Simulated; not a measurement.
DFT, PBE, plane waves, the program's default PAW files: Te2Mo, long cell, atoms displaced (from the phase in space group 187, mp-1023935) (Mo2Te4), 6 atoms. Basis and mesh were picked for this test and aren't claimed converged.

```yaml
cell: 3.56, 3.56, 35.05 Å; 90, 90, 120°
distance_to_the_nearest_atom: 2.68 to 2.74 Å
task: single point
k mesh: 6×6×1
hamiltonian.xc: pbe
kind_of_files: paw
scf.occupations.method: fermi_dirac
scf.occupations.width: 0.05 eV
output.forces: true
binding of workers (--pin): off
k-point pools (--kpoint-pools): 1
memory maximum (--max-ram): 8GiB
accuracy: medium (default)
basis.precision: auto (default)
basis.xc_grid: 2 (default)
scf.eigensolver.kind: auto (default)
scf.convergence.dr2_threshold: 1e-07 (default)
scf.lower_state_search: light (default)
k-points after symmetry: 20
bands_at_the_start: 52
electrons: 92
plane waves at Γ: 7419
cutoff (eV): 420
FFT grid: 24×24×240
symmetry_operations: 1
```

One run each.

All on 4 threads. Base settings, kept where nothing else is said: scf.mixing.algorithm = auto (default), scf.mixing.preconditioner = auto (default), scf.algorithm = auto (default) (scf.mixing.beta, scf.mixing.ndim, scf.mixing.q_tf not set). The settings tried:…
- scf.algorithm = direct_min
- scf.mixing.algorithm = broyden, scf.mixing.beta = 1
- scf.mixing.algorithm = broyden, scf.mixing.beta = 0.3
- the base settings
- scf.mixing.algorithm = broyden
- scf.mixing.preconditioner = ldos
- scf.mixing.ndim = 4
- scf.mixing.algorithm = anderson, scf.mixing.ndim = 4
- scf.mixing.algorithm = anderson
- scf.mixing.preconditioner = local_kerker
- scf.mixing.algorithm = broyden, scf.mixing.preconditioner = kerker, scf.mixing.q_tf = 0.5 1/Å
- scf.mixing.preconditioner = resta
- scf.mixing.algorithm = broyden, scf.mixing.beta = 0.1
- scf.mixing.algorithm = anderson, scf.mixing.ndim = 16
- scf.mixing.algorithm = broyden, scf.mixing.beta = 0.7
- scf.mixing.algorithm = broyden, scf.mixing.preconditioner = kerker, scf.mixing.q_tf = 1.5 1/Å
- scf.mixing.ndim = 16
- scf.mixing.algorithm = broyden, scf.mixing.preconditioner = kerker
- scf.mixing.algorithm = msr1
- scf.mixing.preconditioner = kerker_dos
- scf.mixing.preconditioner = kerker
- scf.mixing.algorithm = anderson, scf.mixing.ndim = 1
- scf.mixing.algorithm = broyden, scf.mixing.preconditioner = none
- scf.mixing.preconditioner = none

Problem. Predict which of these converge in the fewest SCF iterations (all cycles of the run, searches included).

Solution. Fewest SCF iterations (all cycles of the run, searches included), with those close behind: scf.algorithm = direct_min (6); the base settings (9); scf.mixing.algorithm = msr1 (9); scf.mixing.algorithm = broyden (9); scf.mixing.algorithm = anderson (9); scf.mixing.preconditioner = resta (9); scf.mixing.algorithm = broyden, scf.mixing.beta = 0.3 (9); scf.mixing.algorithm = broyden, scf.mixing.beta = 0.7 (9); scf.mixing.algorithm = anderson, scf.mixing.ndim = 16 (9); scf.mixing.ndim = 16 (9). Most among those that reach the base run's result: scf.mixing.algorithm = anderson, scf.mixing.ndim = 1 (85). All converged.

| setting | SCF iterations (all cycles of the run, searches included) | applications of H to a band | end |
|---|---|---|---|
| scf.algorithm = direct_min | 6 | 64862 | converged |
| the base settings | 9 | 18871 | converged |
| scf.mixing.algorithm = msr1 | 9 | 18871 | converged |
| scf.mixing.algorithm = broyden | 9 | 18646 | converged |
| scf.mixing.algorithm = anderson | 9 | 18669 | converged |
| scf.mixing.preconditioner = resta | 9 | 18871 | converged |
| scf.mixing.algorithm = broyden, scf.mixing.beta = 0.3 | 9 | 18479 | converged |
| scf.mixing.algorithm = broyden, scf.mixing.beta = 0.7 | 9 | 18706 | converged |
| scf.mixing.algorithm = anderson, scf.mixing.ndim = 16 | 9 | 18669 | converged |
| scf.mixing.ndim = 16 | 9 | 18871 | converged |
| scf.mixing.algorithm = broyden, scf.mixing.preconditioner = none | 10 | 20528 | converged |
| scf.mixing.algorithm = broyden, scf.mixing.beta = 1 | 10 | 21332 | converged |
| scf.mixing.algorithm = anderson, scf.mixing.ndim = 4 | 10 | 19308 | converged |
| scf.mixing.preconditioner = none | 11 | 23105 | converged |
| scf.mixing.preconditioner = local_kerker | 11 | 20214 | converged |
| scf.mixing.preconditioner = kerker_dos | 11 | 23124 | converged |
| scf.mixing.preconditioner = ldos | 11 | 22841 | converged |
| scf.mixing.ndim = 4 | 11 | 23336 | converged |
| scf.mixing.algorithm = broyden, scf.mixing.preconditioner = kerker, scf.mixing.q_tf = 0.5 1/Å | 12 | 24074 | converged |
| scf.mixing.algorithm = broyden, scf.mixing.beta = 0.1 | 13 | 25029 | converged |
| scf.mixing.algorithm = broyden, scf.mixing.preconditioner = kerker, scf.mixing.q_tf = 1.5 1/Å | 21 | 32498 | converged |
| scf.mixing.preconditioner = kerker | 25 | 36465 | converged |
| scf.mixing.algorithm = broyden, scf.mixing.preconditioner = kerker | 28 | 41167 | converged |
| scf.mixing.algorithm = anderson, scf.mixing.ndim = 1 | 85 | 116414 | converged |

An iteration's cost differs between solvers, so these counts don't give the time.

Keys are those of the program.
